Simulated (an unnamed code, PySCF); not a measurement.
The pair A = C2H3N (SMILES CC#N) (first 6 atoms), B = AsH3 (SMILES [AsH3]); geometry from B3LYP-D3(BJ)/def2-TZVP.
(charge 0, multiplicity 1):
```xyz
10

C      0.151     0.360    -0.571
C      1.100     1.074     0.266
N      1.845     1.632     0.941
H     -0.481     1.066    -1.110
H      0.679    -0.262    -1.294
H     -0.478    -0.275     0.054
As     0.036    -0.292     3.349
H      1.503    -0.541     3.661
H     -0.425    -0.889     4.675
H      0.080     1.120     3.913
```

Frozen-core correlation. Filled d and f shells under p-block atoms count as core. Rows in 6-31G* carry no dispersion term and start afresh at each structure (6-31G* with six Cartesian d functions); the Pople sets are all-electron and without relativity.

Programs: the unnamed code with Gaussian orbitals; PySCF for 6-31G* rows. Each number belongs to the level named beside it.

Total energies (hartree), monomers frozen at their geometry in the pair:

| structure | HF/6-31G* | MP2/aug-cc-pVDZ | CCSD(T)/aug-cc-pVDZ |
|---|---|---|---|
| AB | -2367.5572293 | -2368.4167448 | -2368.4883596 |
| A in the pair's basis | -131.9273707 | -132.3811235 | -132.4206362 |
| B in the pair's basis | -2235.6299604 | -2236.0323231 | -2236.0649358 |
| A | -131.9266526 | -132.3806235 | -132.4201230 |
| B | -2235.6299111 | -2236.0313965 | -2236.0639664 |

### Question
Work out the interaction energy without and with the counterpoise correction, and the superposition error, for each level.

### Answer

E(AB) − E(A) − E(B), times 627.509 kcal/mol, with the monomers in their own basis and then in the pair's basis:
- HF/6-31G*: -0.42 uncorrected, 0.06 corrected; the monomers gain 0.48 kcal/mol from borrowed functions
- MP2/aug-cc-pVDZ: -2.96 uncorrected, -2.07 corrected; the monomers gain 0.90 kcal/mol from borrowed functions
- CCSD(T)/aug-cc-pVDZ: -2.68 uncorrected, -1.75 corrected; the monomers gain 0.93 kcal/mol from borrowed functions
